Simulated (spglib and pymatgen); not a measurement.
AgPO3: a form to analyse

```
CELL_PARAMETERS angstrom
      7.31704     0.00000     0.00000
      0.00000     5.97752     0.00000
     -6.45420     0.00000    11.97008
ATOMIC_POSITIONS crystal
  Ag 0.73250 0.41450 0.46570
  Ag 0.26750 0.58550 0.53430
  Ag 0.26750 0.91450 0.03430
  Ag 0.73250 0.08550 0.96570
  Ag 0.49300 0.82780 0.37940
  Ag 0.50700 0.17220 0.62060
  Ag 0.50700 0.32780 0.12060
  Ag 0.49300 0.67220 0.87940
  P  0.06440 0.10660 0.38870
  P  0.93560 0.89340 0.61130
  P  0.93560 0.60660 0.11130
  P  0.06440 0.39340 0.88870
  P  0.25880 0.30560 0.27180
  P  0.74120 0.69440 0.72820
  P  0.74120 0.80560 0.22820
  P  0.25880 0.19440 0.77180
  O  0.25440 0.96800 0.45560
  O  0.74560 0.03200 0.54440
  O  0.74560 0.46800 0.04440
  O  0.25440 0.53200 0.95560
  O  0.02100 0.29830 0.44370
  O  0.97900 0.70170 0.55630
  O  0.97900 0.79830 0.05630
  O  0.02100 0.20170 0.94370
  O  0.86150 0.95480 0.33700
  O  0.13850 0.04520 0.66300
  O  0.13850 0.45480 0.16300
  O  0.86150 0.54520 0.83700
  O  0.36660 0.45010 0.37350
  O  0.63340 0.54990 0.62650
  O  0.63340 0.95010 0.12650
  O  0.36660 0.04990 0.87350
  O  0.38450 0.35980 0.74760
  O  0.61550 0.64020 0.25240
  O  0.61550 0.85980 0.75240
  O  0.38450 0.14020 0.24760
  O  0.06710 0.31510 0.77630
  O  0.93290 0.68490 0.22370
  O  0.93290 0.81510 0.72370
  O  0.06710 0.18490 0.27630
```

### Question
What is the symmetry of this crystal? Give space group, standard cell and sites.

### Answer
Monoclinic, point group 2/m, Pearson symbol mP40; the primitive cell holds 40 atoms. Sites, in one of the equivalent choices of origin:

Space group P2₁/c (No. 14); a = 7.3170 Å, b = 5.9775 Å, c = 13.5993 Å, α = γ = 90.00°, β = 118.33°

| atom | site | symmetry | x | y | z |
|---|---|---|---|---|---|
| Ag | 4e | 1 | 0.2675 | 0.9145 | 0.0343 |
| Ag | 4e | 1 | 0.5070 | 0.3278 | 0.1206 |
| P | 4e | 1 | 0.0644 | 0.1066 | 0.3887 |
| P | 4e | 1 | 0.2588 | 0.3056 | 0.2718 |
| O | 4e | 1 | 0.7456 | 0.4680 | 0.0444 |
| O | 4e | 1 | 0.0210 | 0.2983 | 0.4437 |
| O | 4e | 1 | 0.1385 | 0.4548 | 0.1630 |
| O | 4e | 1 | 0.3666 | 0.4501 | 0.3735 |
| O | 4e | 1 | 0.3845 | 0.1402 | 0.2476 |
| O | 4e | 1 | 0.0671 | 0.1849 | 0.2763 |

Structure: Materials Project mp-18702, relaxed with DFT. Worked out with spglib and pymatgen to 0.01 Å.
